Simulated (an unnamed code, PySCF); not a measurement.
Process, species as SMILES: O[Si](Br)(Br)Br → Br[Si](Br)Br + [OH] (HO) (the O-Si bond at the site shown breaks; other sites are not compared here)
Each molecule is optimised on its own at B3LYP-D3(BJ)/def2-TZVP (unnamed code), one conformer each, not searched for the lowest. Frequencies are from the unnamed code or PySCF.

Property: bond dissociation energy (enthalpy at 298 K, with B3LYP-D3(BJ) rigid-rotor harmonic-oscillator terms), in kcal/mol. Cores are frozen in the correlated levels unless marked. UHF or UKS for open shells. Spin-orbit coupling is left out. Frozen are the shells of the preceding noble gas and the d and f shells that filled before the atom's block. No relativistic terms. CBS marks a two-point X^-3 extrapolation of the correlation energy; Hartree-Fock from the larger set.

```
level                                        program  bond dissociation energy (kcal/mol)  minus last row
------------------------------------  --------------  -----------------------------------  --------------
SVWN5/def2-TZVPD                             unnamed                                139.2            12.4
BLYP-D3(BJ)/def2-TZVPD               unnamed + dftd3                                114.7           -12.1
PBE0-D3(BJ)/def2-TZVPD               unnamed + dftd3                                118.8            -8.0
PBE0-D4/def2-TZVPD                   unnamed + dftd4                                119.1            -7.7
HSE06-D4/def2-TZVPD                  unnamed + dftd4                                119.1            -7.7
B2GP-PLYP-D3(BJ)/def2-TZVPD          unnamed + dftd3                                123.0            -3.8
MP2/def2-SVP                                 unnamed                                123.4            -3.4
MP2/def2-TZVPPD                              unnamed                                131.6             4.8
MP2/CBS(def2-TZVPP,def2-QZVPP)               unnamed                                135.5             8.7
RI-MP2/def2-QZVPPD                           unnamed                                133.8             7.0
RI-MP2/CBS(def2-TZVPP,def2-QZVPP)            unnamed                                135.5             8.7
SCS-MP2/STO-3G                               unnamed                                 85.2           -41.6
SCS-MP2/6-31G                                unnamed                                 89.1           -37.7
SCS-MP2/def2-SVPD                            unnamed                                120.6            -6.2
SCS-MP2/def2-TZVPPD                          unnamed                                128.0             1.2
SCS-MP2/def2-QZVPPD                          unnamed                                130.4             3.6
CCSD/6-31G                                   unnamed                                 84.3           -42.5
CCSD/def2-SVP                                unnamed                                114.4           -12.4
CCSD/def2-TZVPPD                             unnamed                                120.9            -5.9
CCSD(T)/def2-QZVPP                           unnamed                                125.5            -1.3
CCSD(T)/CBS(def2-TZVPPD,def2-QZVPPD)         unnamed                                126.8             0.0
```
